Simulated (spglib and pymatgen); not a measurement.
An unreduced description of a crystal follows.

```
CELL_PARAMETERS angstrom
      4.07439    -4.54898     0.00000
      4.07439     0.00000     0.00000
      0.00000     4.54898    11.42307
ATOMIC_POSITIONS crystal
  Ga 0.74130 0.38264 0.75289
  La 0.03175 0.09219 0.54334
  La 0.31903 0.30491 0.83062
  La 0.03538 0.08856 0.04697
  La 0.31848 0.30546 0.33007
  Si 0.61116 0.01278 0.12275
  Si 0.60766 0.01628 0.61925
  Si 0.74154 0.38240 0.25313
```

### Question
Find the space group, the conventional cell and the occupied Wyckoff positions.

### Answer
Orthorhombic, point group mm2, Pearson symbol oP8; the primitive cell holds 8 atoms. Sites, in one of the equivalent choices of origin:

Space group Pmm2 (No. 25); a = 4.074 Å, b = 4.549 Å, c = 11.423 Å, α = β = γ = 90.00°

```
atom  site  symmetry       x       y       z
----  ----  --------  ------  ------  ------
La      1a       mm2  0.0000  0.0000  0.3596
La      1b       mm2  0.0000  0.5000  0.8560
La      1d       mm2  0.5000  0.5000  0.1432
La      1c       mm2  0.5000  0.0000  0.6427
Ga      1a       mm2  0.0000  0.0000  0.0655
Si      1b       mm2  0.0000  0.5000  0.5657
Si      1d       mm2  0.5000  0.5000  0.4354
Si      1c       mm2  0.5000  0.0000  0.9319
```

Coordinates from mp-1225557 of the Materials Project (computed, not measured). (spglib and pymatgen; tolerance 0.01 Å.)
